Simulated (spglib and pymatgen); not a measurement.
Film: Zr2InN, P6₃/mmc (No. 194), a = b = 3.2902 Å, c = 14.9312 Å, α = β = 90.00°, γ = 120.00°.

Substrate: Al2O3, R-3c, hexagonal axes (No. 167), a = b = 4.8050 Å, c = 13.1162 Å, α = β = 90.00°, γ = 120.00°; face (110).

Q: How well do low-index faces of Zr2InN match Al2O3 (110)? Give a small common cell within about 3 % in length and 1 % in angle.

A: One answer among several that fit: lattice matching after Zur and McGill, cells up to 250 Å², about 3 % in length and 1 % in angle, strain as put on the film; geometry alone, chemistry at the interface ignored.

```tsv
film face	film meshes	substrate meshes	area (Å²)	side 1 (Å)	side 2 (Å)	angle (°)	strain 1 (%)	strain 2 (%)
(001)	24	6	218.3	13.12	16.65	90.0	-0.3	-2.6
(100)	none	–	–	–	–	–	–	–
(110)	none	–	–	–	–	–	–	–
(101)	none	–	–	–	–	–	–	–
```

Al2O3: Coordinates from mp-1143 of the Materials Project (computed, not measured).

Coordinates from mp-1084767 of the Materials Project (computed, not measured). By spglib and pymatgen, symprec 0.01 Å.
